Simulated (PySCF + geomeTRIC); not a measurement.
All values below come from BP86-D3(BJ)/def2-SVP (PySCF + geomeTRIC). fastk is a local helper that only speeds up exchange builds. No frequencies were computed at this level.

```python
import json, numpy as np
from pyscf import gto, dft
from fastk import lowrank_exchange
atoms = """
Sc     0.098746     0.011548     0.031727
F     -1.570497     0.217607     0.627568
F      0.591902    -1.703336     0.051868
N      1.268170     1.496321    -0.575749
H      2.227473     1.434711    -0.921798
H      1.050429     2.493793    -0.613707
"""
def scf(charge, spin, dm0=None):
    mol = gto.M(atom=atoms, basis='def2-svp', ecp={}, charge=charge, spin=spin, verbose=3, max_memory=5040)
    mf = dft.KS(mol, xc='bp86').density_fit(auxbasis="def2-universal-jkfit")
    mf.disp = 'd3bj'
    mf.grids.level = 3
    mf.conv_tol = 1e-8
    mf.max_cycle = 120
    mf.level_shift = 0.25
    mf.kernel(dm0)
    if not mf.converged:
        mf = mf.newton().run(mf.mo_coeff, mf.mo_occ).undo_soscf()
    return mf
mf = scf(0, 0)
from pyscf.geomopt.geometric_solver import kernel as optimize
path = []
done, mol = optimize(mf, maxsteps=120, assert_convergence=False, callback=lambda env: path.append((env["energy"], bool(env["g_scanner"].converged))))
res = dict(converged=bool(done and path[-1][1]), energy=path[-1][0], path=[e for e, c in path], xyz=mol.atom_coords(unit="Angstrom").tolist(), nao=mol.nao)
json.dump(res, open("result.json", "w"))
```

Output:

```
converged SCF energy = -1016.35447328896
Geometry optimization cycle 1
converged SCF energy = -1016.35447328762
cycle 1: E = -1016.35447329  dE = -1016.35  norm(grad) = 0.0506828
Geometry optimization cycle 2
converged SCF energy = -1016.35905220934
cycle 2: E = -1016.35905221  dE = -0.00457892  norm(grad) = 0.00550464
Geometry optimization cycle 3
converged SCF energy = -1016.35935006427
cycle 3: E = -1016.35935006  dE = -0.000297855  norm(grad) = 0.00238346
Geometry optimization cycle 4
converged SCF energy = -1016.35937286353
cycle 4: E = -1016.35937286  dE = -2.27993e-05  norm(grad) = 0.000745521
Geometry optimization cycle 5
converged SCF energy = -1016.35937699258
cycle 5: E = -1016.35937699  dE = -4.12905e-06  norm(grad) = 0.000609923
Geometry optimization cycle 6
converged SCF energy = -1016.35914619564
cycle 6: E = -1016.3591462  dE = 0.000230797  norm(grad) = 0.0069342
Geometry optimization cycle 7
converged SCF energy = -1016.35936106914
cycle 7: E = -1016.35936107  dE = -0.000214874  norm(grad) = 0.00337328
Geometry optimization cycle 8
converged SCF energy = -1016.35935160598
cycle 8: E = -1016.35935161  dE = 9.46316e-06  norm(grad) = 0.0040147
Geometry optimization cycle 9
converged SCF energy = -1016.35938303697
cycle 9: E = -1016.35938304  dE = -3.1431e-05  norm(grad) = 0.00286459
Geometry optimization cycle 10
converged SCF energy = -1016.35941145046
cycle 10: E = -1016.35941145  dE = -2.84135e-05  norm(grad) = 0.00173577
Geometry optimization cycle 11
converged SCF energy = -1016.35943009882
cycle 11: E = -1016.3594301  dE = -1.86484e-05  norm(grad) = 0.00133533
Geometry optimization cycle 12
converged SCF energy = -1016.35943676761
cycle 12: E = -1016.35943677  dE = -6.6688e-06  norm(grad) = 0.00176247
Geometry optimization cycle 13
converged SCF energy = -1016.35945008978
cycle 13: E = -1016.35945009  dE = -1.33222e-05  norm(grad) = 0.00112335
Geometry optimization cycle 14
converged SCF energy = -1016.35945655907
cycle 14: E = -1016.35945656  dE = -6.46929e-06  norm(grad) = 0.000589488
Geometry optimization cycle 15
converged SCF energy = -1016.35945897358
cycle 15: E = -1016.35945897  dE = -2.41451e-06  norm(grad) = 0.000497432
Geometry optimization cycle 16
converged SCF energy = -1016.35945956455
cycle 16: E = -1016.35945956  dE = -5.90966e-07  norm(grad) = 0.000503312
Geometry optimization cycle 17
converged SCF energy = -1016.35946005514
cycle 17: E = -1016.35946006  dE = -4.90592e-07  norm(grad) = 0.000455348
<class 'geometric.internal.Distance'> : 5
<class 'geometric.internal.Angle'> : 4
<class 'geometric.internal.OutOfPlane'> : 2
<class 'geometric.internal.Dihedral'> : 4
<class 'geometric.internal.TranslationX'> : 1
<class 'geometric.internal.TranslationY'> : 1
<class 'geometric.internal.TranslationZ'> : 1
<class 'geometric.internal.RotationA'> : 1
<class 'geometric.internal.RotationB'> : 1
<class 'geometric.internal.RotationC'> : 1
Step    0 : Gradient = 2.069e-02/3.072e-02 (rms/max) Energy = -1016.3544732876
Step    1 : Displace = 7.519e-02/1.267e-01 (rms/max) Trust = 1.000e-01 (=) Grad = 2.247e-03/3.996e-03 (rms/max) E (change) = -1016.3590522093 (-4.579e-03) Quality = 0.980
Step    2 : Displace = 3.180e-02/4.641e-02 (rms/max) Trust = 1.414e-01 (+) Grad = 9.730e-04/1.642e-03 (rms/max) E (change) = -1016.3593500643 (-2.979e-04) Quality = 1.135
Step    3 : Displace = 1.060e-02/1.663e-02 (rms/max) Trust = 2.000e-01 (+) Grad = 3.044e-04/5.416e-04 (rms/max) E (change) = -1016.3593728635 (-2.280e-05) Quality = 0.885
Step    4 : Displace = 3.084e-03/4.929e-03 (rms/max) Trust = 2.828e-01 (+) Grad = 2.490e-04/3.528e-04 (rms/max) E (change) = -1016.3593769926 (-4.129e-06) Quality = 0.738
Step    5 : Displace = 5.624e-02/9.339e-02 (rms/max) Trust = 2.828e-01 (=) Grad = 2.831e-03/4.231e-03 (rms/max) E (change) = -1016.3591461956 (+2.308e-04) Quality = -1.950
Step    6 : Displace = 2.815e-02/4.674e-02 (rms/max) Trust = 2.812e-02 (x) Grad = 1.377e-03/1.991e-03 (rms/max) E (change) = -1016.3593610691 (+1.592e-05) Quality = -0.179
Step    7 : Displace = 9.456e-03/1.403e-02 (rms/max) Trust = 1.406e-02 (-) Grad = 1.639e-03/2.598e-03 (rms/max) E (change) = -1016.3593516060 (+9.463e-06) Quality = -0.341
Step    8 : Displace = 5.072e-03/7.887e-03 (rms/max) Trust = 4.728e-03 (-) Grad = 1.169e-03/1.928e-03 (rms/max) E (change) = -1016.3593830370 (-3.143e-05) Quality = 0.955
Step    9 : Displace = 6.315e-03/9.745e-03 (rms/max) Trust = 6.687e-03 (+) Grad = 7.086e-04/1.181e-03 (rms/max) E (change) = -1016.3594114505 (-2.841e-05) Quality = 0.850
Step   10 : Displace = 1.007e-02/1.457e-02 (rms/max) Trust = 9.456e-03 (+) Grad = 5.451e-04/6.894e-04 (rms/max) E (change) = -1016.3594300988 (-1.865e-05) Quality = 0.383
Step   11 : Displace = 8.471e-03/1.488e-02 (rms/max) Trust = 9.456e-03 (=) Grad = 7.195e-04/1.042e-03 (rms/max) E (change) = -1016.3594367676 (-6.669e-06) Quality = 0.190
Step   12 : Displace = 4.523e-03/7.630e-03 (rms/max) Trust = 4.235e-03 (-) Grad = 4.586e-04/6.308e-04 (rms/max) E (change) = -1016.3594500898 (-1.332e-05) Quality = 0.613
Step   13 : Displace = 3.896e-03/7.085e-03 (rms/max) Trust = 4.235e-03 (=) Grad = 2.407e-04/3.559e-04 (rms/max) E (change) = -1016.3594565591 (-6.469e-06) Quality = 0.427
Step   14 : Displace = 4.281e-03/7.212e-03 (rms/max) Trust = 4.235e-03 (=) Grad = 2.031e-04/3.249e-04 (rms/max) E (change) = -1016.3594589736 (-2.415e-06) Quality = 0.113
Step   15 : Displace = 2.150e-03/3.204e-03 (rms/max) Trust = 2.118e-03 (-) Grad = 2.055e-04/3.344e-04 (rms/max) E (change) = -1016.3594595645 (-5.910e-07) Quality = 0.040
Step   16 : Displace = 1.067e-03/1.640e-03 (rms/max) Trust = 1.059e-03 (-) Grad = 1.859e-04/2.975e-04 (rms/max) E (change) = -1016.3594600551 (-4.906e-07) Quality = 0.051
Converged! =D
```

Cost: roughly 3 core-minutes.
